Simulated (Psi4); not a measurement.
Interaction energy of BCl3 ··· Na+ (SMILES ClB(Cl)Cl and [Na+]) (charge +1), singlet. Monomers: optimised at B3LYP-D3(BJ) (def2-TZVP), held rigid. Orientation: lowest of the rigid-body minima from ten starts at GFN2-xTB (searched outside a hard wall at short contacts). Only R, the distance of the centres of mass, is varied, so the lowest point isn't the relaxed dimer. The shortest distances reach bonding range, where SAPT0 and rigid monomers are unreliable.

Levels of theory: PBE/def2-TZVP, counterpoise-corrected (Psi4); PBE-D3(BJ)/def2-TZVP, counterpoise-corrected (Psi4); SAPT0/jun-cc-pVDZ, all electrons correlated (Psi4).

Interaction energies in kJ/mol; the last columns give the difference from SAPT0:

| R / Å | PBE/def2-TZVP | PBE-D3(BJ)/def2-TZVP | SAPT0/jun-cc-pVDZ | PBE/def2-TZVP − SAPT0/jun-cc-pVDZ | PBE-D3(BJ)/def2-TZVP − SAPT0/jun-cc-pVDZ |
|---|---|---|---|---|---|
| 2.82 | -33.52 | -39.12 | 2.25 | -35.77 | -41.38 |
| 3.04 | -53.40 | -58.81 | -26.33 | -27.07 | -32.48 |
| 3.27 | -58.35 | -63.51 | -37.63 | -20.73 | -25.88 |
| 3.41 | -57.10 | -62.09 | -39.28 | -17.82 | -22.81 |
| 3.77 | -47.74 | -52.58 | -35.30 | -12.43 | -17.27 |
| 4.00 | -40.45 | -47.60 | -30.52 | -9.93 | -17.08 |
| 4.52 | -26.09 | -32.90 | -20.31 | -5.78 | -12.59 |
| 5.20 | -14.32 | -18.37 | -11.68 | -2.64 | -6.69 |
| 6.27 | -6.20 | -7.65 | -5.52 | -0.68 | -2.14 |
| 7.56 | -2.82 | -3.26 | -2.71 | -0.11 | -0.55 |

PBE/def2-TZVP is furthest from SAPT0/jun-cc-pVDZ at 2.82 (-35.77 kJ/mol, below); its mean absolute difference over the points is 13.30 kJ/mol.

PBE-D3(BJ)/def2-TZVP is furthest from SAPT0/jun-cc-pVDZ at 2.82 (-41.38 kJ/mol, below); its mean absolute difference over the points is 17.89 kJ/mol.
